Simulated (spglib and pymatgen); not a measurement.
An unreduced description of a crystal follows.

```xyz
36
Lattice="8.2183 0.0000 0.0000 -0.5083 7.2752 10.9780 -0.5083 0.0000 10.9780" Properties=species:S:1:pos:R:3 pbc="T T T"
Cs     6.2721     0.4179     5.9413
Cs     6.0179     0.5445    11.4303
Cs     1.1571     4.1821    16.9083
Cs     1.4112     4.0555    11.4193
F      0.3835     7.1155    13.0627
F      0.9629     0.0207     4.7370
F      0.9092     1.9144    13.8476
F      0.7088     0.9417    10.2260
F      4.9092     2.9300     7.4200
F      5.2258     6.2788    19.6967
F      4.6550     5.3076    12.9090
F      3.0299     6.7372    15.5800
F      7.0457     4.7598     9.7869
F      6.2657     5.5520    14.4910
F      3.8909     5.1381    18.2476
F      6.7915     3.4779    15.2759
F      6.5199     2.6856     9.0020
F      4.1451     3.0995    12.7586
F      1.6949     5.5964    14.1309
F      0.6376     1.1221     7.5737
F      1.9491     2.6412     8.6419
F      3.2840     1.5004    10.0910
F      3.0283     1.6700     4.4516
F      6.9745     4.5793     7.1346
F      5.9884     1.9588     3.2297
F      6.7204     3.6583    12.6236
F      2.7741     6.5677     9.9406
F      0.6551     6.3232    19.3366
O      4.1845     4.0461    15.2441
O      4.4387     4.1916     9.7551
O      3.4988     0.4084     2.1166
O      3.2446     0.5539     7.6056
Re     5.3741     3.9020    14.0277
Re     2.3092     0.2644     3.3329
Re     2.0550     0.6980     8.8219
Re     5.6283     4.3356     8.5387
```

Question: Find the space group, the conventional cell and the occupied Wyckoff positions.

Answer: Monoclinic, point group 2/m, Pearson symbol mP36; the primitive cell holds 36 atoms. Sites, in one of the equivalent choices of origin:

Space group P2₁/c (No. 14); a = 8.2183 Å, b = 7.2752 Å, c = 10.9898 Å, α = γ = 90.00°, β = 92.65°

| atom | site | symmetry | x | y | z |
|---|---|---|---|---|---|
| Cs | 4e | 1 | 0.2197 | 0.2413 | 0.4995 |
| Re | 4e | 1 | 0.7166 | 0.2798 | 0.2371 |
| O | 4e | 1 | 0.5787 | 0.2600 | 0.3479 |
| F | 4e | 1 | 0.2695 | 0.0469 | 0.2465 |
| F | 4e | 1 | 0.1723 | 0.5530 | 0.2207 |
| F | 4e | 1 | 0.1039 | 0.8381 | 0.1492 |
| F | 4e | 1 | 0.6228 | 0.0866 | 0.1352 |
| F | 4e | 1 | 0.8725 | 0.3133 | 0.1092 |
| F | 4e | 1 | 0.5599 | 0.3901 | 0.1215 |

Structure: Materials Project mp-557451, relaxed with DFT. By spglib and pymatgen, symprec 0.01 Å.
